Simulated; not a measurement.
Pair distribution function (total) of Li (bcc), cell Li128, with the crystal as the starting point [in the run: it stayed crystalline; mean temperature 443 K (target 420 K); density 0.53 g/cm³; one k-point, which a denser mesh shifts by 0.0 GPa in pressure and 0.01 eV/Å in forces], from MD at 443 K. Level of theory: PBE (plane waves, PAW). Volume per atom 21.56 Å³, mean pressure 0.0 GPa.

(r (Å), g(r)): (1.98, 0.00); (2.02, 0.00); (2.06, 0.00); (2.10, 0.00); (2.14, 0.00); (2.18, 0.00); (2.22, 0.00); (2.26, 0.00); (2.30, 0.01); (2.34, 0.01); (2.38, 0.03); (2.42, 0.07); (2.46, 0.12); (2.50, 0.20); (2.54, 0.31); (2.58, 0.46); (2.62, 0.67); (2.66, 0.90); (2.70, 1.16); (2.74, 1.44); (2.78, 1.72); (2.82, 2.00); (2.86, 2.29); (2.90, 2.51); (2.94, 2.67); (2.98, 2.85); (3.02, 2.90); (3.06, 2.87); (3.10, 2.77); (3.14, 2.69); (3.18, 2.60); (3.22, 2.44); (3.26, 2.27); (3.30, 2.05); (3.34, 1.91); (3.38, 1.70); (3.42, 1.53); (3.46, 1.41); (3.50, 1.23); (3.54, 1.15); (3.58, 1.00); (3.62, 0.92); (3.66, 0.86); (3.70, 0.72); (3.74, 0.69); (3.78, 0.64); (3.82, 0.56); (3.86, 0.54); (3.90, 0.48); (3.94, 0.44); (3.98, 0.41); (4.02, 0.38); (4.06, 0.35); (4.10, 0.34); (4.14, 0.33); (4.18, 0.32); (4.22, 0.32); (4.26, 0.31); (4.30, 0.32); (4.34, 0.34); (4.38, 0.36); (4.42, 0.40); (4.46, 0.44); (4.50, 0.49); (4.54, 0.55); (4.58, 0.59); (4.62, 0.64); (4.66, 0.68); (4.70, 0.74); (4.74, 0.80); (4.78, 0.83); (4.82, 0.89); (4.86, 0.91); (4.90, 0.96); (4.94, 0.99); (4.98, 1.02); (5.02, 1.04); (5.06, 1.09); (5.10, 1.11); (5.14, 1.11); (5.18, 1.13); (5.22, 1.15); (5.26, 1.19); (5.30, 1.21); (5.34, 1.25); (5.38, 1.25); (5.42, 1.29); (5.46, 1.36); (5.50, 1.39); (5.54, 1.41)

Task: From these data, give where the first shell ends and the number of neighbours in it.

Result: first minimum near 4.2 Å (g down to about 0.31); 14.0 neighbours in the shell, from n = 4πρ∫r²g(r)dr.
